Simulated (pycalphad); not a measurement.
An equivalent pycalphad script:

```python
from pycalphad import Database, equilibrium, calculate, variables as v
import numpy as np
db = Database('COST507.tdb')
comps = ['CU', 'CR', 'VA']
phases = ['BCC_A2', 'FCC_A1', 'LIQUID']
eq = equilibrium(db, comps, phases, {v.X('CR'): 0.317, v.T: np.arange(2400, 499, -40), v.P: 101325, v.N: 1}, output=['HM', 'SM'])
```

CALPHAD calculation (pycalphad, COST 507 light-alloy database (1999)), 1 atm. The data set is of 1999 and partly superseded. Phase fractions are per mole of atoms. Diffusion is slow at the low end, where real alloys seldom reach equilibrium.

Results at three of the temperatures:

```
T = 2080.00 K, P = 101325 Pa, N = 1 mol of atoms
G = -133612 J/mol, H = 80239 J/mol, S = 102.81 J/(mol K)  (SER reference)
chemical potentials (J/mol): Cu -139868, Cr -120134
phase             fraction      x(Cu)      x(Cr)
LIQUID              1.0000     0.6830     0.3170
```

```
T = 1840.00 K, P = 101325 Pa, N = 1 mol of atoms
G = -109466 J/mol, H = 71464 J/mol, S = 98.33 J/(mol K)  (SER reference)
chemical potentials (J/mol): Cu -116149, Cr -95068
phase             fraction      x(Cu)      x(Cr)
LIQUID              1.0000     0.6830     0.3170
```

```
T = 1360.00 K, P = 101325 Pa, N = 1 mol of atoms
G = -67614 J/mol, H = 40094 J/mol, S = 79.20 J/(mol K)  (SER reference)
chemical potentials (J/mol): Cu -71688, Cr -58835
phase             fraction      x(Cu)      x(Cr)
LIQUID              0.6964     0.9807     0.0193
BCC_A2              0.3036   1.67e-08     1.0000
```

Changes of the phase set, refined by bisection:

```json
[
 {"T (K)": "1791.1", "phases above": "liquid", "phases below": "bcc + liquid"},
 {"T (K)": "1345 ± 5", "phases above": "bcc + liquid", "phases below": "bcc + fcc"}
]
```

BCC_A2 is bcc.
